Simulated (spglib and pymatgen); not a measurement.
Space group P2₁2₁2₁ (No. 19); a = 6.659 Å, b = 6.797 Å, c = 16.815 Å, α = 90.00°, β = 90.00°, γ = 90.00°

```json
[
 {"atom": "Tl", "site": "4a", "symmetry": "1", "x": "0.4309", "y": "0.1965", "z": "0.1470"},
 {"atom": "Tl", "site": "4a", "symmetry": "1", "x": "0.1807", "y": "0.6034", "z": "0.0335"},
 {"atom": "S", "site": "4a", "symmetry": "1", "x": "0.0561", "y": "0.2520", "z": "0.6729"},
 {"atom": "S", "site": "4a", "symmetry": "1", "x": "0.2645", "y": "0.1734", "z": "0.3517"},
 {"atom": "S", "site": "4a", "symmetry": "1", "x": "0.0776", "y": "0.0637", "z": "0.0226"},
 {"atom": "S", "site": "4a", "symmetry": "1", "x": "0.0764", "y": "0.6251", "z": "0.3753"},
 {"atom": "S", "site": "4a", "symmetry": "1", "x": "0.0732", "y": "0.3774", "z": "0.3025"}
]
```

Problem. List all atoms of the conventional cell.

Solution. 28 atoms, in fractional coordinates:

```csv
atom,x,y,z
Tl,0.0691,0.8035,0.6470
Tl,0.4309,0.1965,0.1470
Tl,0.5691,0.6965,0.3530
Tl,0.9309,0.3035,0.8530
Tl,0.1807,0.6034,0.0335
Tl,0.3193,0.3966,0.5335
Tl,0.6807,0.8966,0.9665
Tl,0.8193,0.1034,0.4665
S,0.0561,0.2520,0.6729
S,0.4439,0.7480,0.1729
S,0.5561,0.2480,0.3271
S,0.9439,0.7520,0.8271
S,0.2355,0.8266,0.8517
S,0.2645,0.1734,0.3517
S,0.7355,0.6734,0.1483
S,0.7645,0.3266,0.6483
S,0.0776,0.0637,0.0226
S,0.4224,0.9363,0.5226
S,0.5776,0.4363,0.9774
S,0.9224,0.5637,0.4774
S,0.0764,0.6251,0.3753
S,0.4236,0.3749,0.8753
S,0.5764,0.8749,0.6247
S,0.9236,0.1251,0.1247
S,0.0732,0.3774,0.3025
S,0.4268,0.6226,0.8025
S,0.5732,0.1226,0.6975
S,0.9268,0.8774,0.1975
```

Coordinates from mp-30520 of the Materials Project (computed, not measured). Analysis: spglib and pymatgen, 0.01 Å.
